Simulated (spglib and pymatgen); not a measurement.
Space group R-3m, hexagonal axes (No. 166); a = 5.9058 Å, b = 5.9058 Å, c = 52.2746 Å, α = 90.00°, β = 90.00°, γ = 120.00°

```
atom  site  symmetry       x       y       z
----  ----  --------  ------  ------  ------
Ba      6c        3m  0.0000  0.0000  0.1456
Ba      3a       -3m  0.0000  0.0000  0.0000
Ba      6c        3m  0.0000  0.0000  0.3879
Ba      6c        3m  0.0000  0.0000  0.2267
Ca      6c        3m  0.0000  0.0000  0.0746
Mn      6c        3m  0.0000  0.0000  0.3030
Mn      6c        3m  0.0000  0.0000  0.4506
Mn      3b       -3m  0.0000  0.0000  0.5000
O      18h        .m  0.1798  0.3595  0.0973
O      18h        .m  0.3500  0.1750  0.0421
O      18h        .m  0.0401  0.5200  0.1432
O       6c        3m  0.0000  0.0000  0.3353
```

**Question.** How many optical modes are there at Γ, of which symmetry, and which show in IR and Raman spectra?

**Answer.** Point group -3m, 34 atoms in the primitive cell, 102 modes. Γ = 13A1g + 3A2g + 16Eg + 3A1u + 15A2u + 18Eu. Acoustic: A2u + Eu. IR active: 14A2u + 17Eu. Raman active: 13A1g + 16Eg. Silent: 3A2g + 3A1u. (Labels as in phonopy's character tables, standard setting.)

The structure is the DFT-relaxed one (GGA, GGA+U or r2SCAN) of Materials Project entry mp-556409. By spglib and pymatgen, symprec 0.01 Å.
